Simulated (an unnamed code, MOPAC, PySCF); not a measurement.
Isomers of C3H4O. All species are isolated molecules in the gas phase. One relaxed conformer stands for each flexible species; it need not be the lowest. Strings in code marks are SMILES.

Quantity: electronic energy of isomers of C3H4O relative to `C=CC=O` (C–C–C–O torsion 180°), in kJ/mol. The restricted reference of `C=CC=O` is unstable towards unrestricted orbitals. Semi-empirical values (MOPAC) are differences of heats of formation.

Level 1: frozen-core CCSD(T)/cc-pVTZ // B3LYP-D3(BJ)/def2-TZVP (unnamed code)
Level 2: PBE-D3(BJ)/def2-TZVP // B3LYP-D3(BJ)/def2-TZVP (PySCF)
Level 3: r2SCAN/cc-pVTZ // B3LYP-D3(BJ)/def2-TZVP (unnamed code)
Level 4: PM6 // B3LYP-D3(BJ)/def2-TZVP (MOPAC)

```json
[
 {"species": "`C#COC`", "level 1": "180.1", "level 2": "…", "level 3": "183.7", "level 4": "…"},
 {"species": "`CC=C=O`", "level 1": "1.96", "level 2": "-13.12", "level 3": "-13.00", "level 4": "-40.02"},
 {"species": "`OC1=CC1` (H–O–C–C torsion 180°)", "level 1": "183.7", "level 2": "167.4", "level 3": "173.1", "level 4": "171.9"},
 {"species": "`C#CCO`", "level 1": "120.2", "level 2": "134.7", "level 3": "…", "level 4": "87.5"},
 {"species": "`C1[C@@H]2O[C@H]12`", "level 1": "242.9", "level 2": "…", "level 3": "228.2", "level 4": "…"}
]
```

Problem. What belongs in the gaps?

Solution. 
- `C#COC`, level 2: 184.5
- `C#COC`, level 4: 157.8
- `C#CCO`, level 3: 131.9
- `C1[C@@H]2O[C@H]12`, level 2: 220.4
- `C1[C@@H]2O[C@H]12`, level 4: 258.1
